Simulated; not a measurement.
# Mg on Ir(100): change of the work function, part 2 of 2

How does Mg on the hollow site change the work function of Ir(100) as the layer fills?

Plane-wave DFT, r2SCAN, built-in PAW (the session's first sound run).

So far, work function, upper face (eV): step 2 (the clean slab) 5.63; step 3 (17 atoms, coverage 0.25 ML, cell 2x2) 3.11; step 4 (18 atoms, coverage 0.5 ML, cell 2x2) 2.63.

**5. Adsorbate added, k-mesh 11×11×1, coverage 1 ML**

System of this step: Mg/Ir(100). The cell holds 5 atoms: 4 Ir and 1 Mg. Cell: a = 2.715 Å, b = 2.715 Å, c = 25.941 Å, α = 90.0°, β = 90.0°, γ = 90.0°. Vacuum lies along c.

input.yaml reads:

```yaml
crystal:
  lattice:
    - [2.7152900398, 0.0, 0.0]
    - [0.0, 2.7152900398, 0.0]
    - [0.0, 0.0, 25.9407319992]
  atoms:
    - { symbol: Ir, position: [0.5, 0.5, 0.34694472] }
    - { symbol: Ir, position: [0.0, 0.0, 0.4209595936] }
    - { symbol: Ir, position: [0.5, 0.5, 0.4957691524] }
    - { symbol: Ir, position: [0.0, 0.0, 0.5661597289] }
    - { symbol: Mg, position: [0.5, 0.5, 0.65305528] }
kpoints:
  mp_grid: { grid: [11, 11, 1] }
hamiltonian:
  xc: r2scan
scf:
  occupations: { method: fermi_dirac, width: 0.1 }
  convergence: { dr2_threshold: 1.0e-08 }
efield:
  axis: 3
  dipole_correction: true
  ramp_position: 0.97
  ramp_width: 0.06
relax:
  f_tol: 0.02
  max_steps: 60
  constraints: [{ sites: [0, 1] }]
output:
  bader: true
  write_potential: true
  write_density: true
  volumetric_format: npy
```

On the command line:

```
dft run input.yaml --threads 4 --pin off --max-ram 12288MiB --backend cpu --events-out ev --progress --plain --runs-dir out
```

Run time: 64 s. Hardware: 4 threads of Intel Xeon Platinum 8259CL at 2.50GHz (Skylake/Cascade Lake), shared host; peak memory 0.98 GiB; 4.1 min of CPU time.

Relaxation path:

```
step  energy less that of the first step (eV)  largest force component (eV/Å)
   1                                   0.0000                          1.3976
   2                                  -0.1700                          0.4757
   3                                  -0.1872                          0.1588
   4                                  -0.1929                          0.0161
```

The run keeps the 8 symmetry operations that it works with, so distortions that break them were not tested.

The atoms that moved most (Å):

```
atom     dx     dy      dz  length
 Mg5  0.000  0.000  -0.275   0.275
 Ir4  0.000  0.000   0.048   0.048
 Ir3  0.000  0.000  -0.014   0.014
```

The relaxed structure:

```xyz
5
Lattice="2.7153 0.0000 0.0000 0.0000 2.7153 0.0000 0.0000 0.0000 25.9407" Properties=species:S:1:pos:R:3
Ir    1.3576    1.3576    9.0000
Ir    0.0000    0.0000   10.9200
Ir    1.3576    1.3576   12.8463
Ir    0.0000    0.0000   14.7344
Mg    1.3576    1.3576   16.6656
```

The relaxation took 4 steps and lowered the energy by 0.19 eV; the largest force on the free atoms ends at 0.016 eV/Å.

The covered face has 4.14 eV, -1.49 eV against the clean one; the bare back face has moved by +0.01 eV, a measure of how thin the slab is.

**6. Work function against coverage**

This step: plane-wave DFT, r2SCAN, built-in PAW; work function against coverage.

The runs are now put side by side.

This step gave:

```
work function of the clean face     : 5.632 eV
largest change of the work function : -3.006 eV
```

Work function of the covered face against coverage:

```csv
coverage (adsorbates/nm²),work function of the covered face (eV)
0.00,5.63
3.39,3.11
6.78,2.63
13.56,4.14
```

The dipole per adsorbate comes from the change of the cell's dipole. Coverage, by row:

| coverage (1/nm²) | coverage (ML) | work function (eV) | change (eV) | dipole per adsorbate, positive end outwards (debye) | mean height of the added atoms over the highest substrate atom (Å) |
| --- | --- | --- | --- | --- | --- |
| 3.391 | 0.25 | 3.106 | -2.526 | 1.993 | 1.81 |
| 6.782 | 0.5 | 2.626 | -3.006 | 1.179 | 1.835 |
| 13.56 | 1 | 4.138 | -1.494 | 0.294 | 1.931 |

**7. The 0.25 ML cell at another level of theory, cutoff 900 eV, functional PBE**

This step: plane-wave DFT, PBE, JTH PAW.

System of this step: Mg/Ir(100). The cell holds 17 atoms: 16 Ir and 1 Mg. Cell: a = 5.431 Å, b = 5.431 Å, c = 25.941 Å, α = 90.0°, β = 90.0°, γ = 90.0°. Vacuum lies along c.

The geometry is kept and the functional is PBE; other changes against the main runs: JTH PAW files and cutoff 500 → 900.

input.yaml reads:

```yaml
crystal:
  lattice:
    - [5.4305800796, 0.0, 0.0]
    - [0.0, 5.4305800796, 0.0]
    - [0.0, 0.0, 25.9407319992]
  atoms:
    - { symbol: Ir, position: [0.25, 0.25, 0.34694472] }
    - { symbol: Ir, position: [0.0, 0.0, 0.4209595936] }
    - { symbol: Ir, position: [0.25, 0.25, 0.4967987466] }
    - { symbol: Ir, position: [-0.0028123391, -0.0028123391, 0.5671471608] }
    - { symbol: Ir, position: [0.25, 0.75, 0.34694472] }
    - { symbol: Ir, position: [0.0, 0.5, 0.4209595936] }
    - { symbol: Ir, position: [0.25, 0.75, 0.496525489] }
    - { symbol: Ir, position: [-0.0028123391, 0.5028123391, 0.5671471608] }
    - { symbol: Ir, position: [0.75, 0.25, 0.34694472] }
    - { symbol: Ir, position: [0.5, 0.0, 0.4209595936] }
    - { symbol: Ir, position: [0.75, 0.25, 0.496525489] }
    - { symbol: Ir, position: [0.5028123391, -0.0028123391, 0.5671471608] }
    - { symbol: Ir, position: [0.75, 0.75, 0.34694472] }
    - { symbol: Ir, position: [0.5, 0.5, 0.4209595936] }
    - { symbol: Ir, position: [0.75, 0.75, 0.494830553] }
    - { symbol: Ir, position: [0.5028123391, 0.5028123391, 0.5671471608] }
    - { symbol: Mg, position: [0.25, 0.25, 0.636915868] }
kpoints:
  mp_grid: { grid: [6, 6, 1] }
hamiltonian:
  xc: pbe
  pseudopotentials: { kind: paw, source: jth }
scf:
  occupations: { method: fermi_dirac, width: 0.1 }
  convergence: { dr2_threshold: 1.0e-08 }
efield:
  axis: 3
  dipole_correction: true
  ramp_position: 0.97
  ramp_width: 0.06
output:
  write_potential: true
  write_density: true
  volumetric_format: npy
```

The job ended after 5 min (4 threads; peak memory 7.6 GiB).

Numbers from this step:

| Property | Result |
| --- | --- |
| energy at zero smearing | -180463.6229 eV |
| work function, upper face | 3.142 eV |
| work function, lower face | 5.578 eV |
| dipole along the normal | 0.3970 e·Å |
| step between the vacuum levels | -2.436 eV |

The work function comes to 3.14 eV, +0.04 eV from the first level.

**8. The 0.25 ML cell at another level of theory, cutoff 420 eV, functional revpbe**

This step: plane-wave DFT, revPBE, built-in PAW.

The geometry is kept and the functional is revPBE; other changes against the main runs: cutoff 500 → 420.

Changes to input.yaml since step 7:

```diff
@@ -26,4 +26,3 @@
 hamiltonian:
-  xc: pbe
-  pseudopotentials: { kind: paw, source: jth }
+  xc: revpbe
 scf:
```

Wall time 55 s (4 threads); peak memory 3.2 GiB; 3.5 min of CPU time.

Numbers from this step:

```
energy at zero smearing        : -193035.0499 eV
work function, upper face      : 3.016 eV
work function, lower face      : 5.440 eV
dipole along the normal        : 0.3950 e·Å
step between the vacuum levels : -2.424 eV
```

The work function comes to 3.02 eV, -0.09 eV from the first level.

**9. The 0.25 ML cell at another level of theory, cutoff 420 eV, functional LDA**

This step: plane-wave DFT, LDA, built-in PAW.

The geometry is kept and the functional is LDA; other changes against the main runs: cutoff 500 → 420.

Changes to input.yaml since step 8:

```diff
@@ -26,3 +26,3 @@
 hamiltonian:
-  xc: revpbe
+  xc: lda
 scf:
```

The job ended after 54 s (4 threads; peak memory 3.1 GiB; 3.4 min of CPU time).

The work function comes to 3.37 eV, +0.26 eV from the first level.

**10. Side by side**

Times are for 4 threads of Intel Xeon Platinum 8259CL at 2.50GHz (Skylake/Cascade Lake), shared host. Results by setting:

| no. | functional | work function, upper face (eV) | dipole along the normal (e·Å) | time | memory (GiB) |
| --- | --- | --- | --- | --- | --- |
| 1 | pbe | 3.142 | 0.3970 | 5 min | 7.6 |
| 2 | revpbe | 3.016 | 0.3950 | 55 s | 3.2 |
| 3 | lda | 3.370 | 0.4165 | 54 s | 3.1 |

**11. A changed input: kpoints.mp_grid.shift = [0.5, 0.5, 0.0]**

This step: plane-wave DFT, r2SCAN, built-in PAW.

System of this step: Mg/Ir(100). The cell holds 5 atoms: 4 Ir and 1 Mg. Its edges and angles: a = 2.715 Å, b = 2.715 Å, c = 25.941 Å, α = 90.0°, β = 90.0°, γ = 90.0°. Vacuum lies along c.

A run with a changed input: it repeats the earlier run at 1 ML with kpoints.mp_grid.shift to [0.5, 0.5, 0.0].

input.yaml, the sections that differ from step 9:

```yaml
crystal:
  lattice:
    - [2.7152900398, 0.0, 0.0]
    - [0.0, 2.7152900398, 0.0]
    - [0.0, 0.0, 25.9407319992]
  atoms:
    - { symbol: Ir, position: [0.5, 0.5, 0.34694472] }
    - { symbol: Ir, position: [0.0, 0.0, 0.4209595936] }
    - { symbol: Ir, position: [0.5, 0.5, 0.4957691524] }
    - { symbol: Ir, position: [0.0, 0.0, 0.5661597289] }
    - { symbol: Mg, position: [0.5, 0.5, 0.65305528] }
kpoints:
  mp_grid: { grid: [11, 11, 1], shift: [0.5, 0.5, 0.0] }
hamiltonian:
  xc: r2scan
relax:
  f_tol: 0.02
  max_steps: 60
  constraints: [{ sites: [0, 1] }]
output:
  bader: true
  write_potential: true
  write_density: true
  volumetric_format: npy
# scf, efield: as in step 9
```

The job ended after 70 s (4 threads; peak memory 0.97 GiB).

Relaxation path:

```csv
step,energy less that of the first step (eV),largest force component (eV/Å)
1,0.0000,1.4011
2,-0.1752,0.4403
3,-0.1919,0.1568
4,-0.1975,0.0180
```

Forces are held to the 8 operations that the run works with; a distortion that breaks them can't arise in this run.

The atoms that moved most (Å):

```
atom     dx     dy      dz  length
 Mg5  0.000  0.000  -0.278   0.278
 Ir4  0.000  0.000   0.051   0.051
 Ir3  0.000  0.000  -0.012   0.012
```

The relaxed structure:

```xyz
5
Lattice="2.7153 0.0000 0.0000 0.0000 2.7153 0.0000 0.0000 0.0000 25.9407" Properties=species:S:1:pos:R:3
Ir    1.3576    1.3576    9.0000
Ir    0.0000    0.0000   10.9200
Ir    1.3576    1.3576   12.8485
Ir    0.0000    0.0000   14.7372
Mg    1.3576    1.3576   16.6629
```

This step gave:

| Item | Value |
| --- | --- |
| energy at zero smearing | -49719.5746 eV |
| work function, upper face | 4.082 eV |
| work function, lower face | 5.596 eV |
| dipole along the normal | 0.06170 e·Å |
| step between the vacuum levels | -1.514 eV |

```csv
quantity,this run,earlier run,difference
"work function, upper face (eV)",4.082,4.138,-0.056
"work function, lower face (eV)",5.596,5.653,-0.056
dipole along the normal (e·Å),0.06170,0.06170,-2.1e-7
```

What moves beyond 0.01 in its unit (for the dipole 0.5 % and 5e-5 e·Å): work function, lower face (-0.0564 eV) and work function, upper face (-0.0564 eV).

**12. A changed input: basis.xc_grid = 2 and basis.ecutwfc = "450 eV"**

System of this step: Ir(100). The cell holds 4 atoms: 4 Ir. Its edges and angles: a = 2.715 Å, b = 2.715 Å, c = 23.760 Å, α = 90.0°, β = 90.0°, γ = 90.0°. Vacuum lies along c.

Another changed input: it repeats the earlier run at 0 ML with basis.xc_grid to 2 and basis.ecutwfc to 450 eV.

input.yaml, the sections that differ from step 11:

```yaml
crystal:
  lattice:
    - [2.7152900398, 0.0, 0.0]
    - [0.0, 2.7152900398, 0.0]
    - [0.0, 0.0, 23.76]
  atoms:
    - { symbol: Ir, position: [0.5, 0.5, 0.3787878788] }
    - { symbol: Ir, position: [0.0, 0.0, 0.4595959596] }
    - { symbol: Ir, position: [0.5, 0.5, 0.5404040404] }
    - { symbol: Ir, position: [0.0, 0.0, 0.6212121212] }
kpoints:
  mp_grid: { grid: [11, 11, 1] }
output:
  write_potential: true
  write_density: true
  volumetric_format: npy
basis:
  xc_grid: 2
  ecutwfc: "450 eV"
# hamiltonian, scf, efield, relax: as in step 11
```

Elapsed: 34 s, on 4 threads; peak memory 0.7 GiB; 2.1 min of CPU time.

The steps of the relaxation:

| step | energy less that of the first step (eV) | largest force component (eV/Å) |
| --- | --- | --- |
| 1 | 0.0000 | 0.9128 |
| 2 | 0.0345 | 1.5292 |
| 3 | -0.0437 | 0.2044 |
| 4 | -0.0452 | 0.0024 |

Relaxation step 2 was tried and not accepted.

Forces are held to the 8 operations that the run works with; a distortion that breaks them can't arise in this run.

The atoms that moved most (Å):

```
atom     dx     dy      dz  length
 Ir4  0.000  0.000  -0.073   0.073
 Ir3  0.000  0.000   0.021   0.021
```

The relaxed structure:

```xyz
4
Lattice="2.7153 0.0000 0.0000 0.0000 2.7153 0.0000 0.0000 0.0000 23.7600" Properties=species:S:1:pos:R:3
Ir    1.3576    1.3576    9.0000
Ir    0.0000    0.0000   10.9200
Ir    1.3576    1.3576   12.8606
Ir    0.0000    0.0000   14.6866
```

Numbers from this step:

```yaml
energy_at_zero_smearing: -47791.8477 eV
work_function_upper_face: 5.632 eV
dipole_along_the_normal: 4.19e-4 e·Å
```

```csv
quantity,this run,earlier run,difference
"work function, upper face (eV)",5.632,5.632,-3.4e-5
dipole along the normal (e·Å),4.19e-4,4.18e-4,8.5e-7
```

Nothing in the table moves by 0.01 in its unit (for the dipole 0.5 % and 5e-5 e·Å). The run took 41 SCF cycles against 42.

**13. Outcome**

| Property | Result |
| --- | --- |
| work function of the clean face | 5.63 eV |
| work function at 0.25 ML | 3.11 eV |
| work function at 0.5 ML | 2.63 eV |
| work function at 1 ML | 4.14 eV |
| dipole per adsorbate at 0.25 ML, positive end outwards | 1.99 D |

**Reading.** Mg lowers the work function of Ir(100) at the lowest coverage, by 2.53 eV: the adsorbate layer has its positive end outwards. The dipole per adsorbate falls from 1.99 to 0.29 D as the layer fills. Neighbouring dipoles depolarise each other, and heights and bonding change with coverage too. The work function passes a minimum near 0.5 ML among the coverages run and rises again. The slab has 4 layers, at the tabulated experimental lattice constant, one starting site was run, and quantum-size effects of a slab this thin can reach one or two tenths of an eV.

[Logs are printed without paths, hosts, clocks, repeated set-up lines and the standing remarks that a program may print on its own settings, such as how far it seeks lower states.]

[Hosts, paths, dates, database ids (printed as entryN), source tags and the programs' standing remarks are cut or masked in the printed files.]

[Maps of the electrostatic potential energy from the program leave out the sawtooth potential of an applied field or a dipole correction, so their vacuum need not be flat; planar profiles and work functions include it.]
